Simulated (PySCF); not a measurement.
Gas-phase reaction: 4 (CH3)2SiH2 → 2 (CH3)3Si + 2 SiH4 + C2H6

Energies from PySCF, thermal terms from the rigid-rotor harmonic-oscillator model, ideal gas at 1 bar. † marks an energy on the PBE0/def2-TZVP geometry and frequencies; other levels use their own. MP2 freezes the core. 6-31G* has spherical d functions here. Open shells (unrestricted): (CH3)3Si (multiplicity 2); the rest are closed-shell singlets. (CH3)3Si: computed as isolated molecules; such fragments, hydroxides, amides, oligomers or adducts are transient or little studied in the gas. MP2 isn't extrapolated to the basis-set limit.

```csv
level,"ΔH°(298 K), kJ"
HF/6-31G*,___
MP2/def2-SVP†,352
PBE/def2-TZVP†,___
PBE0/def2-QZVP†,359
ωB97M-V/def2-TZVP†,396
```

**Question.** Some entries are withheld; supply them.

**Answer.** 
- HF/6-31G*, ΔH°(298 K), kJ: 293
- PBE/def2-TZVP†, ΔH°(298 K), kJ: 347
